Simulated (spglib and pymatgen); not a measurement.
Space group I4₁32 (No. 214); a = b = c = 11.958 Å, α = β = γ = 90.00°

```
atom  site  symmetry       x       y       z
----  ----  --------  ------  ------  ------
La     24g       ..2  0.1195  0.3695  0.1250
Si      8a       .32  0.1250  0.1250  0.1250
Cl     24h       ..2  0.1234  0.1266  0.6250
```

Problem. Compute the powder pattern for Cu Kα radiation (λ = 1.54184 Å).

Solution. Simulated powder pattern, Cu Kα, λ = 1.54184 Å (kinematic, ideal powder, no thermal factors, no anomalous dispersion; the 30 strongest lines at most, above 1 %, up to 2θ = 90°):

| 2θ (°) | d (Å) | I/Imax (%) | hkl |
|---|---|---|---|
| 10.46 | 8.456 | 41 | (110) |
| 18.17 | 4.882 | 17 | (211) |
| 23.53 | 3.782 | 7.5 | (310) |
| 25.81 | 3.452 | 44 | (222) |
| 27.92 | 3.196 | 21 | (321) |
| 29.89 | 2.990 | 100 | (400) |
| 31.75 | 2.819 | 6.6 | (411)+(330) |
| 35.20 | 2.550 | 8.8 | (332) |
| 38.38 | 2.345 | 9.7 | (510)+(431) |
| 42.78 | 2.114 | 72 | (440) |
| 44.16 | 2.051 | 3.2 | (530)+(433) |
| 46.83 | 1.940 | 4.2 | (532)+(611) |
| 49.39 | 1.845 | 5.3 | (541) |
| 50.63 | 1.803 | 22 | (622) |
| 51.86 | 1.763 | 3.4 | (631) |
| 53.06 | 1.726 | 25 | (444) |
| 54.24 | 1.691 | 4.5 | (543)+(550) |
| 56.55 | 1.627 | 6.5 | (721)+(633) |
| 61.01 | 1.519 | 5.3 | (732)+(651) |
| 62.09 | 1.495 | 11 | (800) |
| 63.17 | 1.472 | 3.0 | (554)+(811) |
| 68.39 | 1.372 | 8.9 | (662) |
| 70.43 | 1.337 | 31 | (840) |
| 73.43 | 1.289 | 2.0 | (761)+(921) |
| 75.41 | 1.261 | 2.9 | (851)+(930) |
| 77.37 | 1.233 | 2.6 | (763)+(932) |
| 78.34 | 1.220 | 23 | (844) |
| 79.32 | 1.208 | 2.7 | (941)+(853) |
| 83.17 | 1.161 | 2.4 | (943)+(950) |
| 84.13 | 1.151 | 6.8 | (10 2 2)+(666) |

The structure is the DFT-relaxed one (GGA, GGA+U or r2SCAN) of Materials Project entry mp-1211457. By spglib and pymatgen, symprec 0.01 Å.
